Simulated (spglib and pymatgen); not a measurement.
```yaml
crystal:
  lattice:
    - [3.75252, 0.00000, 0.00000]
    - [0.00000, 3.75252, 0.00000]
    - [0.00000, 0.00000, 10.27706]
  atoms:
    - { symbol: Zr, position: [0.50000, 0.00000, 0.79618] }
    - { symbol: Zr, position: [0.00000, 0.50000, 0.20382] }
    - { symbol: Si, position: [0.50000, 0.50000, 0.00000] }
    - { symbol: Te, position: [0.50000, 0.00000, 0.33952] }
    - { symbol: Te, position: [0.00000, 0.50000, 0.66048] }
    - { symbol: As, position: [0.00000, 0.00000, 0.00000] }
```

Question: Give it as an XYZ file.

Answer: 
```xyz
6
Lattice="3.7525 0.0000 0.0000 0.0000 3.7525 0.0000 0.0000 0.0000 10.2771" Properties=species:S:1:pos:R:3 pbc="T T T"
Zr     1.8763     0.0000     8.1824
Zr     0.0000     1.8763     2.0947
Si     1.8763     1.8763     0.0000
Te     1.8763     0.0000     3.4893
Te     0.0000     1.8763     6.7878
As     0.0000     0.0000     0.0000
```

Coordinates from mp-1215465 of the Materials Project (computed, not measured). Analysis: spglib and pymatgen, 0.01 Å.
